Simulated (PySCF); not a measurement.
Gas-phase reaction: WO2Cl2 + O → WO3 + 2 Cl

Computed with PySCF and rigid-rotor harmonic-oscillator thermochemistry at 1 bar. † marks an energy on the PBE0/def2-TZVP geometry and frequencies. CCSD(T) freezes the core. Open shells (unrestricted): O (multiplicity 3), Cl (multiplicity 2); the rest are closed-shell singlets. Spin-orbit splitting is ignored; it lowers the true energy and changes the entropy of O, Cl. W: scalar-relativistic def2 core potential, no spin-orbit coupling. CCSD(T) isn't extrapolated to the basis-set limit. Warning, large T1 diagnostic: WO2Cl2, WO3 (CCSD(T)/def2-TZVPP†).

M06-2X/def2-TZVP† gives ΔH°(298 K) = 339 kJ.

### Question
What do CCSD(T)/def2-TZVPP†, ωB97M-V/def2-TZVP†, BLYP/def2-TZVP† give?

### Answer
CCSD(T)/def2-TZVPP†: 320 kJ; ωB97M-V/def2-TZVP†: 341 kJ; BLYP/def2-TZVP†: 256 kJ. For scale, ΔH°(298 K) is 339 kJ at this level, 341 kJ at ωB97M-V/def2-TZVP†, and runs from 55 to 426 kJ over the 18 levels computed.
